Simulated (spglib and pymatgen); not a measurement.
Cd2Re2O7: one structure

This cell was written in a non-standard basis with a shifted origin.

```yaml
crystal:
  lattice:
    - [14.75521, 10.19678, 1.32898]
    - [10.18674, 6.84206, -3.33840]
    - [-7.17039, -0.39719, 1.52879]
  atoms:
    - { symbol: Cd, position: [0.71273, 0.75427, 0.60901] }
    - { symbol: Cd, position: [0.21273, 0.75427, 0.10901] }
    - { symbol: Cd, position: [0.21273, 0.25427, 0.60901] }
    - { symbol: Cd, position: [0.21273, 0.25427, 0.10901] }
    - { symbol: O, position: [0.02704, 0.25427, 0.98763] }
    - { symbol: O, position: [0.64842, 0.63289, 0.60901] }
    - { symbol: O, position: [0.08773, 0.25427, 0.60901] }
    - { symbol: O, position: [0.64842, 0.25427, 0.23039] }
    - { symbol: O, position: [0.39842, 0.25427, 0.23039] }
    - { symbol: O, position: [0.77704, 0.87565, 0.23039] }
    - { symbol: O, position: [0.64842, 0.63289, 0.98763] }
    - { symbol: O, position: [0.39842, 0.63289, 0.98763] }
    - { symbol: O, position: [0.02704, 0.87565, 0.60901] }
    - { symbol: O, position: [0.39842, 0.63289, 0.60901] }
    - { symbol: O, position: [0.02704, 0.87565, 0.23039] }
    - { symbol: O, position: [0.33773, 0.25427, 0.60901] }
    - { symbol: O, position: [0.77704, 0.87565, 0.60901] }
    - { symbol: O, position: [0.77704, 0.25427, 0.98763] }
    - { symbol: Re, position: [0.71273, 0.25427, 0.60901] }
    - { symbol: Re, position: [0.71273, 0.75427, 0.10901] }
    - { symbol: Re, position: [0.21273, 0.75427, 0.60901] }
    - { symbol: Re, position: [0.71273, 0.25427, 0.10901] }
```

### Question
Determine the space group and list the independent atoms.

### Answer
Cubic, point group m-3m, Pearson symbol cF88; the primitive cell holds 22 atoms. Sites, in one of the equivalent choices of origin:

Space group Fd-3m, origin choice 1 (No. 227); a = 10.3836 Å, b = 10.3836 Å, c = 10.3836 Å, α = 90.00°, β = 90.00°, γ = 90.00°

| atom | site | symmetry | x | y | z |
|---|---|---|---|---|---|
| Cd | 16d | .-3m | 0.6250 | 0.6250 | 0.6250 |
| Re | 16c | .-3m | 0.1250 | 0.1250 | 0.1250 |
| O | 8b | -43m | 0.5000 | 0.5000 | 0.5000 |
| O | 48f | 2.mm | 0.0000 | 0.0000 | 0.1893 |

The structure is the DFT-relaxed one (GGA, GGA+U or r2SCAN) of Materials Project entry mp-16783. (spglib and pymatgen; tolerance 0.01 Å.)
